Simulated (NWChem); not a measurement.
Isomers of CH5FOSi2, each optimised at PBE0/def2-SVP with NWChem, gas phase unless a solvent is named. Flexible species stand in one conformer each, which need not be the lowest. 

A: F[SiH2]C([SiH3])=O
B: F[Si@@H]1OC[SiH2]1
C: [SiH2]1C[Si@H](F)O1
D: O=C[Si@H](F)[SiH3]

### Question
Rank them by dipole (D), PBE0/def2-SVP, lowest first.

### Answer
A (0.56), D (0.83), B (2.26), C (2.41)
